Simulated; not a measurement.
Computed with PBE0-D4/def2-TZVP run with an electronic-structure code. No frequencies were computed at this level.

Input for the program:
```yaml
crystal:
  periodic: [false, false, false]
  atoms:
    - { symbol: O, position_ang: [-0.796513, 0.340259, -0.00246] }
    - { symbol: B, position_ang: [0.491467, 0.622707, 0.001857] }
    - { symbol: F, position_ang: [1.391742, -0.381172, 0.004206] }
    - { symbol: H, position_ang: [-1.086695, -0.581794, -0.003604] }
basis:
  gaussian: { orbitals: def2-tzvp }
hamiltonian:
  xc: pbe0
  dispersion: d4
relax:
  max_steps: 150
magnetization:
  spin_polarized: true
  initial_magnetization: 1
```

Output:

```
Functional definition: PBE0
520 factors; their error is unknown
mean field evaluation 1: about -5449.5091 eV, gradient 3.8e1 eV
mean field evaluation 2: about -5443.7938 eV, gradient 5.6e1 eV
mean field evaluation 4: about -5453.8208 eV, gradient 2.6e0 eV
mean field evaluation 8: about -5453.8374 eV, gradient 2.9e-2 eV
mean field evaluation 16: about -5453.8558 eV, gradient 1.9e-5 eV
mean field -5453.85584211 eV, -200.4255054413 hartree, gradient 1.9e-5 eV, S^2 0.752263; 0 other end points of the search recorded, 0 dependent functions left out
reference -5453.85586856 eV, -200.4255064131 hartree; 12, 11 occupied and 87, 88 virtual orbitals, 520 factors
relax step   1: F+E_penalty+E_count = -5453.88442304 eV  Δ(F+E_penalty+E_count) = +0.000e0 eV  max|allowed force component| = 1.306e0 eV/Å  Δτ_max = 0.0000 Å  (27 SCF iters, accepted)
these checks for a lower state are left out or cut short: starts, cluster_reference, orbital_swaps, neighbouring_geometries, increment
520 factors; their error is unknown
mean field -5453.88801254 eV, -200.4266876827 hartree, gradient 9.0e-6 eV, S^2 0.752225; 0 other end points of the search recorded, 0 dependent functions left out
reference -5453.88803918 eV, -200.4266886616 hartree; 12, 11 occupied and 87, 88 virtual orbitals, 520 factors
relax step   2: F+E_penalty+E_count = -5453.91656371 eV  Δ(F+E_penalty+E_count) = -3.214e-2 eV  max|allowed force component| = 7.625e-1 eV/Å  Δτ_max = 0.0192 Å  (30 SCF iters, accepted)
these checks for a lower state are left out or cut short: starts, cluster_reference, orbital_swaps, neighbouring_geometries, increment
520 factors; their error is unknown
mean field -5453.90236492 eV, -200.4272151231 hartree, gradient 9.6e-6 eV, S^2 0.752173; 0 other end points of the search recorded, 0 dependent functions left out
reference -5453.90239182 eV, -200.4272161115 hartree; 12, 11 occupied and 87, 88 virtual orbitals, 520 factors
relax step   3: F+E_penalty+E_count = -5453.93091191 eV  Δ(F+E_penalty+E_count) = -1.435e-2 eV  max|allowed force component| = 1.980e-1 eV/Å  Δτ_max = 0.0203 Å  (31 SCF iters, accepted)
these checks for a lower state are left out or cut short: starts, cluster_reference, orbital_swaps, neighbouring_geometries, increment
520 factors; their error is unknown
mean field evaluation 32: about -5453.8853 eV, gradient 6.1e-1 eV
mean field -5453.90378570 eV, -200.4272673357 hartree, gradient 9.7e-6 eV, S^2 0.752181; 0 other end points of the search recorded, 0 dependent functions left out
reference -5453.90381245 eV, -200.4272683186 hartree; 12, 11 occupied and 87, 88 virtual orbitals, 520 factors
relax step   4: F+E_penalty+E_count = -5453.93233397 eV  Δ(F+E_penalty+E_count) = -1.422e-3 eV  max|allowed force component| = 1.551e-1 eV/Å  Δτ_max = 0.0103 Å  (32 SCF iters, accepted)
these checks for a lower state are left out or cut short: starts, cluster_reference, orbital_swaps, neighbouring_geometries, increment
520 factors; their error is unknown
mean field -5453.90412899 eV, -200.4272799515 hartree, gradient 9.8e-6 eV, S^2 0.752179; 0 other end points of the search recorded, 0 dependent functions left out
reference -5453.90415573 eV, -200.4272809341 hartree; 12, 11 occupied and 87, 88 virtual orbitals, 520 factors
relax step   5: F+E_penalty+E_count = -5453.93267840 eV  Δ(F+E_penalty+E_count) = -3.444e-4 eV  max|allowed force component| = 1.656e-2 eV/Å  Δτ_max = 0.0053 Å  (33 SCF iters, accepted)
these checks for a lower state are left out or cut short: starts, cluster_reference, orbital_swaps, neighbouring_geometries, increment
520 factors; their error is unknown
mean field -5453.90413624 eV, -200.4272802178 hartree, gradient 1.2e-5 eV, S^2 0.752179; 0 other end points of the search recorded, 0 dependent functions left out
reference -5453.90416297 eV, -200.4272812002 hartree; 12, 11 occupied and 87, 88 virtual orbitals, 520 factors
relax step   6: F+E_penalty+E_count = -5453.93268690 eV  Δ(F+E_penalty+E_count) = -8.509e-6 eV  max|allowed force component| = 2.495e-3 eV/Å  Δτ_max = 0.0009 Å  (23 SCF iters, accepted)
520 factors; their error is unknown
mean field evaluation 64: about -5453.9041 eV, gradient 3.1e-3 eV
mean field -5453.90413624 eV, -200.4272802178 hartree, gradient 1.2e-5 eV, S^2 0.752179; 1 other end points of the search recorded, 0 dependent functions left out
reference -5453.90416297 eV, -200.4272812002 hartree; 12, 11 occupied and 87, 88 virtual orbitals, 520 factors
Total energy: -5453.93271364 eV, -200.4283304178 hartree
Atom 0 at    -0.824502     0.359702    -0.002457 Å, force     0.001367     0.001550    -0.000009 eV/Å
Atom 1 at     0.491252     0.587050     0.001772 Å, force     0.000960    -0.001896     0.000015 eV/Å
Atom 2 at     1.402255    -0.370467     0.004277 Å, force    -0.002495     0.001806    -0.000014 eV/Å
Atom 3 at    -1.069005    -0.576285    -0.003593 Å, force     0.000168    -0.001460     0.000008 eV/Å
Dipole moment:    -0.185401    -0.283799    -0.000696 e Å
```

Cost: around 13 core-seconds (rough).
